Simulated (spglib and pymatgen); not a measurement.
## Tl2S structure problem

This cell was written in a non-standard basis with a shifted origin.

```xyz
27
Lattice="8.1852 9.5773 -0.6526 12.4058 -2.2885 0.0806 11.0509 -9.8409 -5.8142" Properties=species:S:1:pos:R:3 pbc="T T T"
S     15.9018    -2.8165    -5.0591
S     25.5686    -8.3358    -5.6586
S     17.2971    -6.7935    -5.0620
S     20.0192    -3.6509    -5.9278
S     22.7643    -0.4010    -5.4718
S     24.1710    -4.3460    -5.2539
S     18.7300   -10.7883    -5.4666
S     18.6393     0.3543    -5.5241
S     21.4428    -7.5489    -5.0126
Tl     5.1808    -1.8830    -0.8001
Tl    15.2366    -5.2710    -3.6310
Tl    18.8163     3.0192    -1.0888
Tl    16.5807     1.9475    -4.1552
Tl    10.9866     4.4049    -1.2252
Tl    14.0444    -0.8872    -3.9039
Tl    12.0172     0.5327    -0.9841
Tl    18.4443    -2.0500    -3.8529
Tl    15.0833     4.0449    -1.1345
Tl    25.2426     0.3482    -4.1029
Tl    22.1086    -2.7754    -3.8876
Tl    11.5043    -4.5007    -3.7180
Tl    19.6395    -5.6659    -3.6865
Tl    13.6829    -3.1700    -0.7627
Tl    17.8388     6.7582    -1.3217
Tl     8.1421     1.5791    -1.0304
Tl    20.9642     1.4960    -4.1535
Tl    16.5027    -0.2972    -0.9604
```

**Question.** Determine the space group and list the independent atoms.

**Answer.** Trigonal, point group 3, Pearson symbol hR27; the primitive cell holds 27 atoms. Sites, in one of the equivalent choices of origin:

Space group R3, hexagonal axes (No. 146); a = b = 12.6154 Å, c = 19.1093 Å, α = β = 90.00°, γ = 120.00°

```tsv
atom	site	symmetry	x	y	z
Tl	9b	1	0.0936	0.2125	0.6400
Tl	9b	1	0.4628	0.2162	0.3017
Tl	9b	1	0.5626	0.0935	0.1297
Tl	9b	1	0.0908	0.2114	0.3064
Tl	9b	1	0.2328	0.4333	0.1329
Tl	9b	1	0.2327	0.1315	0.1327
S	3a	3.	0.0000	0.0000	0.5409
S	3a	3.	0.0000	0.0000	0.2077
S	9b	1	0.3349	0.3349	0.5763
S	9b	1	0.0007	0.3344	0.2090
S	3a	3.	0.0000	0.0000	0.8626
```

Structure: Materials Project mp-556516, relaxed with DFT. (spglib and pymatgen; tolerance 0.01 Å.)
